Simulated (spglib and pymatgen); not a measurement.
BaPrMn$_{2}$O$_{5}$: one structure

Space group P4/mmm (No. 123); a = b = 4.036 Å, c = 7.942 Å, α = β = γ = 90.00°

| atom | site | symmetry | x | y | z |
|---|---|---|---|---|---|
| Ba | 1b | 4/mmm | 0.0000 | 0.0000 | 0.5000 |
| Pr | 1a | 4/mmm | 0.0000 | 0.0000 | 0.0000 |
| Mn | 2h | 4mm | 0.5000 | 0.5000 | 0.2406 |
| O | 4i | 2mm. | 0.0000 | 0.5000 | 0.1909 |
| O | 1d | 4/mmm | 0.5000 | 0.5000 | 0.5000 |

Task: Which lines does a powder of this crystal give with neutron radiation (λ = 1.5401 Å)?

Result: Simulated powder pattern, neutron, λ = 1.5401 Å (kinematic, ideal powder, no thermal factors, coherent scattering alone; the 30 strongest lines at most, above 1 %, up to 2θ = 90°):

| 2θ (°) | I/Imax (%) | hkl |
|---|---|---|
| 22.00 | 12 | (100) |
| 24.72 | 4.8 | (101) |
| 31.31 | 11 | (110) |
| 33.32 | 19 | (111) |
| 33.82 | 13 | (003) |
| 38.81 | 100 | (112) |
| 44.86 | 24 | (200) |
| 46.75 | 11 | (113) |
| 50.51 | 5.1 | (210) |
| 51.22 | 4.8 | (104) |
| 51.89 | 2.5 | (211) |
| 57.35 | 21 | (203) |
| 62.80 | 1.6 | (105) |
| 65.32 | 13 | (220) |
| 65.92 | 2.7 | (204) |
| 67.40 | 24 | (115) |
| 69.83 | 1.6 | (300) |
| 70.42 | 5.9 | (214) |
| 71.15 | 7.9 | (006) |
| 74.22 | 5.2 | (310) |
| 75.34 | 10 | (311) |
| 75.62 | 15 | (223) |
| 76.19 | 4.1 | (205) |
| 78.65 | 67 | (312) |
| 80.45 | 2.3 | (215) |
| 83.30 | 2.1 | (224) |
| 84.10 | 9.8 | (313) |
| 86.93 | 2.4 | (320) |
| 87.48 | 2.3 | (304) |
| 88.17 | 25 | (206) |

Structure: Materials Project mp-549776, relaxed with DFT. By spglib and pymatgen, symprec 0.01 Å.
